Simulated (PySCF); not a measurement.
Gas-phase reaction: 2 BF(OH)2 = B2O2 + 2 H2O + F2

Method: PySCF energies plus ideal-gas RRHO corrections (1 bar). † marks an energy on the PBE0/def2-TZVP geometry and frequencies. MP2 and CCSD(T) freeze the core. All species are closed-shell singlets. BF(OH)2: computed as isolated molecules; such fragments, hydroxides, amides, oligomers or adducts are transient or little studied in the gas. MP2 isn't extrapolated to the basis-set limit; its ΔH°(298 K) is 1194.2 kJ in def2-SVP and 1179.9 kJ in def2-TZVPP. CCSD(T) isn't extrapolated to the basis-set limit; its ΔH°(298 K) is 1166.0 kJ in def2-SVP and 1159.0 kJ in def2-TZVPP. The harmonic model lacks anharmonicity and excited electronic states, which grow with temperature; levels with a mode under 35 cm⁻¹ are left out. Internal rotation in BF(OH)2 is treated as a harmonic vibration of one conformer, which makes the entropy rough. Warning, large T1 diagnostic: B2O2 (CCSD(T)/def2-SVP†, CCSD(T)/def2-TZVPP†).

```csv
level,"ΔE electronic, kJ","ΔH°(298 K), kJ","ΔS°(298 K), J/K","ΔG°(2500 K), kJ"
CCSD(T)/def2-SVP†,1189,1166,275,497
CCSD(T)/def2-TZVPP†,1182,1159,275,490
HF/def2-TZVP†,1299,1276,275,607
MP2/def2-SVP†,1217,1194,275,525
MP2/def2-TZVPP†,1203,1180,275,511
PBE/def2-TZVP†,1135,1112,275,443
PBE0/def2-SVP†,1258,1235,275,566
LDA/def2-TZVP†,1270,1247,275,578
ωB97M-V/def2-TZVP†,1206,1183,275,514
ωB97X-V/def2-TZVP†,1203,1180,275,511
```
ΔH° is lowest at PBE/def2-TZVP† and highest at HF/def2-TZVP†. No reference value is set beside these.
